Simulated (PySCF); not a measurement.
A run for PySCF: D3(BJ) and D4 dispersion corrections on CH6BFSi (SMILES CB(F)[SiH3]), a point of a torsion scan.

```python
from pyscf import gto
from pyscf.dispersion import dftd3, dftd4

mol = gto.M(
    atom='''
    C     1.57207410    0.20148415   -0.15632942
    B     0.24372991   -0.30953610    0.53073129
    F     0.41750645   -1.02951440    1.63375327
    Si   -1.60338720   -0.00952557   -0.12216998
    H     2.12977061   -0.64902776   -0.55211032
    H     2.23506600    0.67306347    0.56922994
    H     1.41199348    0.89779606   -0.97464309
    H    -2.57333827    0.24764600    0.94986630
    H    -2.12131810   -1.16881150   -0.86406321
    H    -1.70417373    1.13046636   -1.04386638
    ''',
    basis='def2-svp',
    charge=0, spin=0, verbose=0, max_memory=1800)
d3, d4 = {}, {}
for xc in ['hf', 'pbe', 'blyp', 'revpbe', 'tpss', 'r2scan', 'b3lyp', 'pbe0', 'bhlyp', 'camb3lyp', 'b2plyp']:
    d3[xc] = float(dftd3.DFTD3Dispersion(mol, xc=xc, version='d3bj', atm=False).get_dispersion()['energy'])
    print(f'D3(BJ) {xc:10s} {d3[xc]:14.8f} Eh')
for xc in ['hf', 'pbe', 'blyp', 'revpbe', 'tpss', 'r2scan', 'b3lyp', 'pbe0', 'bhlyp', 'camb3lyp', 'b2plyp']:
    d4[xc] = float(dftd4.DFTD4Dispersion(mol, xc={'camb3lyp': 'cam-b3lyp'}.get(xc, xc), atm=True).get_dispersion()['energy'])
    print(f'D4     {xc:10s} {d4[xc]:14.8f} Eh')
```

The log:

```
D3(BJ) hf            -0.04971274 Eh
D3(BJ) pbe           -0.00614268 Eh
D3(BJ) blyp          -0.01323646 Eh
D3(BJ) revpbe        -0.01538534 Eh
D3(BJ) tpss          -0.00779832 Eh
D3(BJ) r2scan        -0.00173125 Eh
D3(BJ) b3lyp         -0.01085461 Eh
D3(BJ) pbe0          -0.00537449 Eh
D3(BJ) bhlyp         -0.00864167 Eh
D3(BJ) camb3lyp      -0.00495148 Eh
D3(BJ) b2plyp        -0.00513094 Eh
D4     hf            -0.02130800 Eh
D4     pbe           -0.00593720 Eh
D4     blyp          -0.01313242 Eh
D4     revpbe        -0.01860453 Eh
D4     tpss          -0.00801789 Eh
D4     r2scan        -0.00146480 Eh
D4     b3lyp         -0.00956197 Eh
D4     pbe0          -0.00500387 Eh
D4     bhlyp         -0.00717462 Eh
D4     camb3lyp      -0.00505942 Eh
D4     b2plyp        -0.00414160 Eh
```

The run finished.

Cost: around 0.03 core-seconds (rough).
